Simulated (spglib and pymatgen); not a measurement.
Ba₈Bi₄H₂O: a form to analyse

Space group I4/mmm (No. 139); a = b = 5.3124 Å, c = 38.7044 Å, α = β = γ = 90.00°

| atom | site | symmetry | x | y | z |
|---|---|---|---|---|---|
| Ba | 4c | mmm. | 0.0000 | 0.5000 | 0.0000 |
| Ba | 4e | 4mm | 0.0000 | 0.0000 | 0.0843 |
| Ba | 4e | 4mm | 0.0000 | 0.0000 | 0.3399 |
| Ba | 4d | -4m2 | 0.0000 | 0.5000 | 0.2500 |
| Bi | 4e | 4mm | 0.0000 | 0.0000 | 0.4325 |
| Bi | 4e | 4mm | 0.0000 | 0.0000 | 0.1796 |
| H | 4e | 4mm | 0.0000 | 0.0000 | 0.2709 |
| O | 2a | 4/mmm | 0.0000 | 0.0000 | 0.0000 |

Q: List the strongest reflections for Cu Kα radiation (λ = 1.54184 Å).

A: Simulated powder pattern, Cu Kα, λ = 1.54184 Å (kinematic, ideal powder, no thermal factors, no anomalous dispersion; the 30 strongest lines at most, above 1 %, up to 2θ = 90°):

| 2θ (°) | I/Imax (%) | hkl |
|---|---|---|
| 18.06 | 9.1 | (103) |
| 20.27 | 7.2 | (105) |
| 23.69 | 30 | (110) |
| 25.44 | 64 | (114) |
| 27.66 | 30 | (0 0 12) |
| 30.12 | 100 | (118) |
| 30.47 | 20 | (1 0 11) |
| 33.74 | 63 | (200) |
| 34.53 | 8.4 | (1 0 13) |
| 44.17 | 33 | (2 0 12) |
| 46.10 | 13 | (2 1 11) |
| 47.82 | 6.8 | (1 0 19) |
| 48.47 | 23 | (220) |
| 49.06 | 6.4 | (2 1 13) |
| 51.07 | 7.0 | (2 0 16) |
| 53.25 | 12 | (1 1 20) |
| 54.63 | 6.5 | (310) |
| 55.52 | 15 | (314) |
| 56.72 | 16 | (2 2 12) |
| 57.44 | 8.4 | (1 0 23) |
| 58.13 | 32 | (318) |
| 59.80 | 7.0 | (2 1 19) |
| 68.30 | 10 | (2 1 23) |
| 70.97 | 7.4 | (400) |
| 74.84 | 9.2 | (3 1 20) |
| 77.77 | 6.4 | (4 0 12) |
| 78.98 | 6.7 | (338) |
| 80.93 | 10 | (420) |
| 87.51 | 9.8 | (4 2 12) |
| 88.46 | 6.8 | (2 1 31) |

The structure is the DFT-relaxed one (GGA, GGA+U or r2SCAN) of Materials Project entry mp-865213. By spglib and pymatgen, symprec 0.01 Å.
